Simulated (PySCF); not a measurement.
Gas-phase reaction: 3 SnHCl + HOCl ⇌ 2 SnH2Cl2 + SnO

Energies from PySCF, thermal terms from the rigid-rotor harmonic-oscillator model, ideal gas at 1 bar. † marks an energy on the PBE0/def2-TZVP geometry and frequencies; other levels use their own. MP2 and CCSD(T) freeze the core. All species are closed-shell singlets. B3LYP is the form with VWN-RPA correlation. Sn: scalar-relativistic def2 core potential, no spin-orbit coupling. SnHCl, SnH2Cl2: computed as isolated molecules; such fragments, hydroxides, amides, oligomers or adducts are transient or little studied in the gas. MP2 isn't extrapolated to the basis-set limit. CCSD(T) isn't extrapolated to the basis-set limit. Warning, large T1 diagnostic: SnO (CCSD(T)/def2-SVP†, CCSD(T)/def2-TZVPP†).

| level | ΔH°(298 K), kJ |
|---|---|
| B3LYP/def2-TZVP† | -262 |
| CCSD(T)/def2-SVP† | (withheld) |
| CCSD(T)/def2-TZVPP† | -337 |
| M06-2X/def2-TZVP† | -308 |
| MP2/def2-SVP† | (withheld) |
| PBE/def2-SVP | -282 |
| PBE0/def2-QZVP† | (withheld) |
| PBE0/def2-SVP† | (withheld) |

Task: Some entries are withheld; supply them.

Result: 
- CCSD(T)/def2-SVP†, ΔH°(298 K), kJ: -338
- MP2/def2-SVP†, ΔH°(298 K), kJ: -405
- PBE0/def2-QZVP†, ΔH°(298 K), kJ: -293
- PBE0/def2-SVP†, ΔH°(298 K), kJ: -281
